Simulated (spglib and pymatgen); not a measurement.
# Ag$_{5}$PSeO$_{4}$ structure problem

```
CELL_PARAMETERS angstrom
      6.98529     0.00000     0.00000
      0.00000     6.98529     0.00000
      0.00000     0.00000     7.36352
ATOMIC_POSITIONS crystal
  Ag 0.78071 0.71929 0.19572
  Ag 0.78071 0.28071 0.19572
  Ag 0.21929 0.28071 0.19572
  Ag 0.21929 0.71929 0.19572
  Ag 0.28071 0.78071 0.80428
  Ag 0.28071 0.21929 0.80428
  Ag 0.71929 0.21929 0.80428
  Ag 0.71929 0.78071 0.80428
  Ag 0.00000 0.50000 0.46966
  Ag 0.50000 0.00000 0.53034
  P  0.50000 0.50000 0.50000
  P  0.00000 0.00000 0.50000
  Se 0.00000 0.50000 0.00047
  Se 0.50000 0.00000 0.99953
  O  0.50000 0.31627 0.37679
  O  0.18373 0.00000 0.37679
  O  0.50000 0.68373 0.37679
  O  0.81627 0.00000 0.37679
  O  0.00000 0.18373 0.62321
  O  0.68373 0.50000 0.62321
  O  0.00000 0.81627 0.62321
  O  0.31627 0.50000 0.62321
```

Q: Write the same structure as an XYZ file.

A: 
```xyz
22
Lattice="6.9853 0.0000 0.0000 0.0000 6.9853 0.0000 0.0000 0.0000 7.3635" Properties=species:S:1:pos:R:3 pbc="T T T"
Ag     5.4535     5.0244     1.4412
Ag     5.4535     1.9608     1.4412
Ag     1.5318     1.9608     1.4412
Ag     1.5318     5.0244     1.4412
Ag     1.9608     5.4535     5.9223
Ag     1.9608     1.5318     5.9223
Ag     5.0244     1.5318     5.9223
Ag     5.0244     5.4535     5.9223
Ag     0.0000     3.4926     3.4584
Ag     3.4926     0.0000     3.9052
P      3.4926     3.4926     3.6818
P      0.0000     0.0000     3.6818
Se     0.0000     3.4926     0.0035
Se     3.4926     0.0000     7.3601
O      3.4926     2.2092     2.7745
O      1.2834     0.0000     2.7745
O      3.4926     4.7761     2.7745
O      5.7019     0.0000     2.7745
O      0.0000     1.2834     4.5890
O      4.7761     3.4926     4.5890
O      0.0000     5.7019     4.5890
O      2.2092     3.4926     4.5890
```

Coordinates from mp-1191916 of the Materials Project (computed, not measured). (spglib and pymatgen; tolerance 0.01 Å.)
